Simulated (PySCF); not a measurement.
Gas-phase reaction: 3 vinylsilane + 2 CF2 ⇌ Si(CH3)4 + Si2H6 + 4 CF

Energies from PySCF, thermal terms from the rigid-rotor harmonic-oscillator model, ideal gas at 1 bar. † marks an energy on the PBE0/def2-TZVP geometry and frequencies. MP2 and CCSD(T) freeze the core. Open shells (unrestricted): CF (multiplicity 2); the rest are closed-shell singlets. Spin-orbit splitting is ignored; it lowers the true energy and changes the entropy of CF. MP2 isn't extrapolated to the basis-set limit. CCSD(T) isn't extrapolated to the basis-set limit.

```
level               ΔH°(298 K), kJ
------------------  --------------
BLYP/def2-TZVP†                  ?
CCSD(T)/def2-SVP†              940
HF/def2-TZVP†                  674
MP2/def2-TZVPP†                  ?
PBE0/def2-SVP†                   ?
r2SCAN/def2-TZVP†              916
ωB97M-V/def2-TZVP†             942
ωB97X-V/def2-TZVP†               ?
```

Problem. Some entries are withheld; supply them.

Solution. 
- BLYP/def2-TZVP†, ΔH°(298 K), kJ: 936
- MP2/def2-TZVPP†, ΔH°(298 K), kJ: 979
- PBE0/def2-SVP†, ΔH°(298 K), kJ: 944
- ωB97X-V/def2-TZVP†, ΔH°(298 K), kJ: 908
